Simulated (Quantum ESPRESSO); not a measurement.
# Quick settings and what they miss: MgCd2 (P1, 6 atoms in the cell)

Self-consistent single point.

```
CELL_PARAMETERS angstrom
      4.97676     0.00000     0.00000
      0.00000     1.60258     8.01258
      0.00000    -1.60258     8.01258
ATOMIC_POSITIONS crystal
  Mg 0.50762 0.89148 0.88633
  Mg 0.49580 0.21841 0.21343
  Cd 0.99986 0.99471 0.00711
  Cd 0.99752 0.66890 0.67427
  Cd 0.00137 0.33105 0.33387
  Cd 0.49782 0.56212 0.55165
```

Method of the run: PBEsol, GBRV 1.5 ultrasoft (PBESOL) pseudopotentials (plane waves; Quantum ESPRESSO).

Base settings: ecutwfc = 40 Ry; ecutrho = 200 Ry; occupations = smearing; smearing = marzari-vanderbilt; degauss = 0.0147 Ry; potentials = {Mg: mg_pbesol_v1.4.uspp.F.UPF, Cd: cd_pbesol_v1.uspp.F.UPF}; K_POINTS = automatic 3 5 5 0 0 0; conv_thr = 1e-10 Ry; mixing_beta = 0.3.

Tight run (finer mesh or higher cutoff; not a proven limit): ecutwfc: 40 Ry → 56 Ry; ecutrho: 200 Ry → 280 Ry; conv_thr: 1e-10 Ry → 7.3e-11 Ry; K_POINTS: automatic 3 5 5 0 0 0 → automatic 5 7 7 0 0 0. It gave Fermi level (on the code's own zero) 9.87 eV; pressure -2.02 GPa; largest force (vector length) 0.183 eV/Å.

Quick runs, as changes from the base:
- A: the base itself
- B: conv_thr: 1e-10 Ry → 7.3e-05 Ry; K_POINTS: automatic 3 5 5 0 0 0 → automatic 4 4 4 0 0 0
- C: ecutwfc: 40 Ry → 24 Ry; ecutrho: 200 Ry → 120 Ry; degauss: 0.0147 Ry → 0.019992 Ry; pseudopotentials: {Mg: mg_pbesol_v1.4.uspp.F.UPF, Cd: cd_pbesol_v1.uspp.F.UPF} → {Mg: mg_lda_v1.4.uspp.F.UPF, Cd: cd_lda_v1.uspp.F.UPF}; K_POINTS: automatic 3 5 5 0 0 0 → automatic 1 1 1 1 1 1 [LDA (PZ)]
- D: ecutwfc: 40 Ry → 24 Ry; ecutrho: 200 Ry → 120 Ry; smearing: marzari-vanderbilt → fermi-dirac; K_POINTS: automatic 3 5 5 0 0 0 → automatic 3 3 3 0 0 0
- E: ecutwfc: 40 Ry → 28 Ry; ecutrho: 200 Ry → 140 Ry; smearing: marzari-vanderbilt → fermi-dirac; degauss: 0.0147 Ry → 0.019992 Ry; conv_thr: 1e-10 Ry → 7.3e-05 Ry; pseudopotentials: {Mg: mg_pbesol_v1.4.uspp.F.UPF, Cd: cd_pbesol_v1.uspp.F.UPF} → {Mg: mg_lda_v1.4.uspp.F.UPF, Cd: cd_lda_v1.uspp.F.UPF}; K_POINTS: automatic 3 5 5 0 0 0 → automatic 4 4 4 0 0 0 [LDA (PZ)]
- F: ecutwfc: 40 Ry → 24 Ry; ecutrho: 200 Ry → 120 Ry; conv_thr: 1e-10 Ry → 7.3e-05 Ry; K_POINTS: automatic 3 5 5 0 0 0 → automatic 6 6 6 0 0 0

Energies are extrapolated to zero smearing width, which holds to low order in the width alone (under cold and Methfessel-Paxton smearing the free energy itself is taken).

Dashes: pressure of B, E, F, not trusted under this conv_thr with d or f elements; energy of C, E, another energy zero; time of C, under 30 s.

† marks runs with another functional, U, potentials or spin treatment: their distance from the tight run is not a convergence error alone.

The count of work is k-points × plane waves × bands × iterations; it is no time. Core times come from one kind of shared machine and are given to one figure; runs under 30 s give none.

The starting cell comes from a database of computed structures (which also holds hypothetical and non-ambient phases and stackings), without a prior relaxation at this level. Its atoms were displaced at random from the sites of space group no. 38. Without a gap this mesh is coarse (it stands for a supercell whose shortest vector is 15 Å).

| run | energy less tight (meV/atom) | pressure less tight (GPa) | largest miss in a force vector (eV/Å) | count of work / tight | core time / tight (rough) |
|---|---|---|---|---|---|
| A | 37.1 | 0.88 | 0.052 | 0.19 | 0.2 |
| B | 26.2 | – | 0.168 | 0.089 | 0.08 |
| C† | – | -50.49 | 0.997 | 0.0023 | – |
| D | 809.0 | -31.49 | 0.032 | 0.032 | 0.04 |
| E† | – | – | 0.172 | 0.052 | 0.05 |
| F | 692.6 | – | 0.115 | 0.13 | 0.09 |

Among the runs at the tight run's level, the energy misses run from 26.2 to 809.0 meV/atom.
